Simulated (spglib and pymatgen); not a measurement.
Space group F-43m (No. 216); a = b = c = 6.7671 Å, α = β = γ = 90.00°

| atom | site | symmetry | x | y | z |
|---|---|---|---|---|---|
| In | 4a | -43m | 0.0000 | 0.0000 | 0.0000 |
| Bi | 4c | -43m | 0.2500 | 0.2500 | 0.2500 |

In the conventional cell, repeated periodically, the In atom at (0.0000, 0.0000, 0.0000) of the first cell is replaced by Sc; no atom relaxes.

Question: What space group results, and how do the sites split?

Answer: Cubic, point group -43m (order 24, from 24), Pearson symbol cP8. Geometry alone; nothing is said of energy. Sites in one of the equivalent settings:

Space group P-43m (No. 215); a = 6.767 Å, b = 6.767 Å, c = 6.767 Å, α = 90.00°, β = 90.00°, γ = 90.00°

| atom | site | symmetry | x | y | z |
|---|---|---|---|---|---|
| Sc | 1a | -43m | 0.0000 | 0.0000 | 0.0000 |
| Bi | 4e | .3m | 0.2500 | 0.2500 | 0.2500 |
| In | 3c | -42.m | 0.0000 | 0.5000 | 0.5000 |

The structure is the DFT-relaxed one (GGA, GGA+U or r2SCAN) of Materials Project entry mp-1001833. Analysis: spglib and pymatgen, 0.01 Å.
